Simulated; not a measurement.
GeS+, multiplicity 2 (lowest of 2S+1 = 2, 4 at CCSD(T)/def2-TZVPP on PBE0 minima; our sources give no spin for the ground state, which may be another), most abundant isotopes (31.9721 and 73.9212 u). Constants from fifth-degree fits in 1/R to seven points on the lowest solution found; no spin–orbit coupling, no relativity up to Kr; ω_e x_e and α_e move by some per cent with the fit.

Correlated levels freeze the inner cores; with def2 sets outer-core shells near the valence are correlated too.

The values were computed with an electronic-structure code (Gaussian orbitals). Each number belongs to the level named beside it.

```tsv
level	r_e (Å)	ω_e (cm⁻¹)	ω_e x_e (cm⁻¹)	α_e (cm⁻¹)
PBE/def2-TZVPP	2.1935	437.2	1.35	0.000696
CCSD(T)/def2-TZVPP	2.1721	459.0	1.39	0.000694
```

Q: Derive the rotational constants, the centrifugal constant, the fundamental, the zero-point energy and the force constant.

A: 
μ = 22.31883 u.
- PBE/def2-TZVPP: B_e = 16.8576/(μ r_e²) = 0.15698 cm⁻¹; B₀ = B_e − α_e/2 = 0.15663 cm⁻¹; D = 4B_e³/ω_e² = 8.10e-08 cm⁻¹; fundamental ω_e − 2ω_e x_e = 434 cm⁻¹; zero-point energy ω_e/2 − ω_e x_e/4 = 218 cm⁻¹; k = μ(2πcω_e)² = 251 N/m
- CCSD(T)/def2-TZVPP: B_e = 16.8576/(μ r_e²) = 0.16008 cm⁻¹; B₀ = B_e − α_e/2 = 0.15974 cm⁻¹; D = 4B_e³/ω_e² = 7.79e-08 cm⁻¹; fundamental ω_e − 2ω_e x_e = 456 cm⁻¹; zero-point energy ω_e/2 − ω_e x_e/4 = 229 cm⁻¹; k = μ(2πcω_e)² = 277 N/m

The program is a code for electronic structure.
